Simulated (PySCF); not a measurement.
Gas-phase reaction: 2 CH₃GeH₃ + Ge₂O₂ + 5 GeH₄ → 2 CH₃OH + 3 Ge₃H₈

Method: PySCF energies plus ideal-gas RRHO corrections (1 bar). † marks an energy on the PBE0/def2-TZVP geometry and frequencies; other levels use their own. 6-31G* has spherical d functions here. All species are closed-shell singlets. B3LYP is the form with VWN-RPA correlation. Ge: all electrons, no relativistic terms. Ge₂O₂: computed as isolated molecules; such fragments, hydroxides, amides, oligomers or adducts are transient or little studied in the gas. The harmonic model lacks anharmonicity and excited electronic states, which grow with temperature; levels with a mode under 35 cm⁻¹ are left out. Internal rotation in CH₃GeH₃, CH₃OH, Ge₃H₈ is treated as a harmonic vibration of one conformer, which makes the entropy rough.

ΔH° and ΔS° at 298 K: B3LYP/6-31G* 49 kJ, -284 J/K; B3LYP/def2-TZVP† 63 kJ, -287 J/K; HF/6-31G* 20 kJ, -292 J/K; PBE/def2-SVP -7 kJ, -286 J/K; r2SCAN/def2-TZVP† -6 kJ, -287 J/K; LDA/def2-TZVP† -80 kJ, -287 J/K.

### Question
With the heat capacities included, give log10 K (1 bar) at 500, 1000, 1600, 1800, 2000 K from B3LYP/6-31G*, B3LYP/def2-TZVP†, HF/6-31G*, PBE/def2-SVP, r2SCAN/def2-TZVP†, LDA/def2-TZVP†.

### Answer
```
T (K)  B3LYP/6-31G*  B3LYP/def2-TZVP†  HF/6-31G*  PBE/def2-SVP  r2SCAN/def2-TZVP†  LDA/def2-TZVP†
-----  ------------  ----------------  ---------  ------------  -----------------  --------------
500           -19.7             -21.3      -17.1         -14.0              -14.0            -6.4
1000          -16.3             -17.2      -15.2         -13.5              -13.5            -9.7
1600          -14.6             -15.2      -14.1         -12.9              -12.9           -10.5
1800          -14.2             -14.7      -13.8         -12.7              -12.7           -10.6
2000          -13.9             -14.3      -13.6         -12.5              -12.5           -10.6
```
